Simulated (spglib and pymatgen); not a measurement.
```cif
data_O18Rb4V8
_chemical_formula_sum 'Rb4 V8 O18'
_space_group_name_H-M_alt 'P42/m'
_space_group_IT_number 84
_space_group_name_Hall '-P 4c'
_cell_length_a 5.65315
_cell_length_b 5.65315
_cell_length_c 14.86385
_cell_angle_alpha 90.000
_cell_angle_beta 90.000
_cell_angle_gamma 90.000
loop_
_atom_site_label
_atom_site_type_symbol
_atom_site_symmetry_multiplicity
_atom_site_Wyckoff_symbol
_atom_site_fract_x
_atom_site_fract_y
_atom_site_fract_z
_atom_site_occupancy
Rb1 Rb 4 j 0.24755 0.72925 0.00000 1
V1 V 8 k 0.28589 0.15072 0.19961 1
O1 O 2 e 0.00000 0.00000 0.25000 1
O2 O 8 k 0.22323 0.23521 0.09651 1
O3 O 8 k 0.18409 0.37768 0.28876 1
```

Q: State what symmetry allows for the dielectric, piezoelectric and elastic tensors.

A: 
```
Property                                                                                         Result
------------------------  -----------------------------------------------------------------------------
Point group                                                                                         4/m
Centre of inversion                                                                                 yes
Chiral (Sohncke) group                                                                               no
Spontaneous polarisation                                                                      forbidden
Dielectric tensor                                                 2 independent; non-zero ε11, ε22, ε33
Piezoelectric tensor                                                                           all zero
Elastic tensor            7 independent; non-zero C11, C12, C13, C16, C22, C23, C26, C33, C44, C55, C66
```

(Cartesian frame: a along x, b in the xy plane; Voigt indices.)

Coordinates from mp-505219 of the Materials Project (computed, not measured). (spglib and pymatgen; tolerance 0.01 Å.)
